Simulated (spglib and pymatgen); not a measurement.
## Ca2GaFeO5: one structure

Space group Pnma (No. 62); a = 5.4817 Å, b = 14.7363 Å, c = 5.6869 Å, α = 90.00°, β = 90.00°, γ = 90.00°

```tsv
atom	site	symmetry	x	y	z
Ca	8d	1	0.0208	0.1084	0.9715
Ga	4c	.m.	0.0482	0.2500	0.4292
Fe	4b	-1	0.0000	0.0000	0.5000
O	4c	.m.	0.3946	0.2500	0.3729
O	8d	1	0.2627	0.0152	0.2640
O	8d	1	0.0327	0.6428	0.4254
```

Problem. Treat the ions as point charges Ca +2, Ga +3, Fe +3, O -2: what are the Madelung potentials and the lattice sum per formula unit?

Solution. Ewald energy -261.47 eV per Ca2GaFeO5 (-25228 kJ/mol). Potentials: Ca (8d) -20.73 V, Ga (4c) -33.79 V, Fe (4b) -35.57 V, O (4c) 25.28 V, O (8d at 0.263, 0.015, 0.264) 22.39 V, O (8d at 0.033, 0.643, 0.425) 22.95 V (zero of potential: the cell average). This is the point-charge term alone, without repulsion, polarisation or covalency.

Structure: Materials Project mp-648069, relaxed with DFT. By spglib and pymatgen, symprec 0.01 Å.
